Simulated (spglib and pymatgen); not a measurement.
## CsCr₅Te₈ structure problem

```cif
data_Cr10Cs2Te16
_chemical_formula_sum 'Cs2 Cr10 Te16'
_space_group_name_H-M_alt 'C2/m'
_space_group_IT_number 12
_space_group_name_Hall '-C 2y'
_cell_length_a 20.67054
_cell_length_b 4.02552
_cell_length_c 9.81451
_cell_angle_alpha 90.000
_cell_angle_beta 104.466
_cell_angle_gamma 90.000
loop_
_atom_site_label
_atom_site_type_symbol
_atom_site_symmetry_multiplicity
_atom_site_Wyckoff_symbol
_atom_site_fract_x
_atom_site_fract_y
_atom_site_fract_z
_atom_site_occupancy
Cs1 Cs 2 d 0.00000 0.50000 0.50000 1
Cr1 Cr 4 i 0.33989 0.00000 0.01499 1
Cr2 Cr 4 i 0.29582 0.00000 0.66888 1
Cr3 Cr 2 a 0.00000 0.00000 0.00000 1
Te1 Te 4 i 0.23919 0.00000 0.15764 1
Te2 Te 4 i 0.07415 0.50000 0.15484 1
Te3 Te 4 i 0.08891 0.00000 0.83334 1
Te4 Te 4 i 0.17206 0.00000 0.49081 1
```

Task: Which lines does a powder of this crystal give with Co Kα radiation (λ = 1.79026 Å)?

Result: Simulated powder pattern, Co Kα, λ = 1.79026 Å (kinematic, ideal powder, no thermal factors, no anomalous dispersion; the 30 strongest lines at most, above 1 %, up to 2θ = 90°):

| 2θ (°) | d (Å) | I/Imax (%) | hkl |
|---|---|---|---|
| 10.81 | 9.503 | 13 | (001) |
| 12.92 | 7.955 | 7.0 | (-2 0 1) |
| 30.11 | 3.447 | 8.1 | (310) |
| 32.83 | 3.168 | 37 | (003) |
| 33.33 | 3.121 | 45 | (-6 0 2) |
| 33.41 | 3.114 | 100 | (311) |
| 34.98 | 2.979 | 77 | (-3 1 2) |
| 35.61 | 2.927 | 34 | (601) |
| 39.46 | 2.652 | 9.6 | (-6 0 3) |
| 39.75 | 2.633 | 16 | (312) |
| 41.99 | 2.499 | 22 | (-3 1 3) |
| 42.73 | 2.457 | 13 | (602) |
| 47.69 | 2.214 | 15 | (-6 0 4) |
| 48.12 | 2.195 | 25 | (313) |
| 52.81 | 2.013 | 27 | (020) |
| 53.33 | 1.995 | 51 | (-9 1 1) |
| 57.95 | 1.848 | 14 | (314) |
| 61.01 | 1.763 | 21 | (-3 1 5) |
| 61.90 | 1.741 | 9.5 | (604) |
| 63.59 | 1.699 | 23 | (023)+(-9 1 4) |
| 63.90 | 1.692 | 14 | (-6 2 2) |
| 64.51 | 1.677 | 12 | (912) |
| 64.91 | 1.668 | 7.5 | (12 0 0) |
| 65.33 | 1.659 | 12 | (621) |
| 65.43 | 1.656 | 6.5 | (-12 0 3) |
| 68.82 | 1.584 | 11 | (006) |
| 73.89 | 1.489 | 7.9 | (-6 2 4) |
| 85.67 | 1.317 | 8.1 | (624) |
| 87.50 | 1.294 | 7.0 | (331) |
| 88.37 | 1.284 | 6.9 | (12 2 0) |

Structure: Materials Project mp-866025, relaxed with DFT. Analysis: spglib and pymatgen, 0.01 Å.
